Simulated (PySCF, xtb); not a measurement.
C₂H₂BFO₂, SMILES O=C1COB1F.

Geometry optimised at B3LYP-D3(BJ)/def2-SVP. The structure was generated by enumeration, and PubChem lists no compound with its InChIKey, so it may never have been made.

The numbers are results of C-PCM-ωB97X/def2-SVP (PySCF), not measurements.

The values are the electrostatic part of the solvation free energy, E(continuum) − E(gas) at the gas-phase geometry, in a cavity of scaled van der Waals radii (PySCF's table); cavitation and dispersion terms are not included. In vacuum the orbital gap is 10.06 eV. The dipole moment in vacuum is 1.75 D.

```
solvent            ε  ΔG(elec) (kcal/mol)  dipole (D)  gap (eV)
-------------  -----  -------------------  ----------  --------
water          78.36                 -5.2        2.21     10.14
chloroform      4.71                 -4.0        2.10     10.12
chlorobenzene   5.70                 -4.2        2.12     10.12
```

For comparison, GFN2-xTB/ALPB(water) (xtb, at the GFN2-xTB geometry, all terms of that model) gives -1.3 kcal/mol.
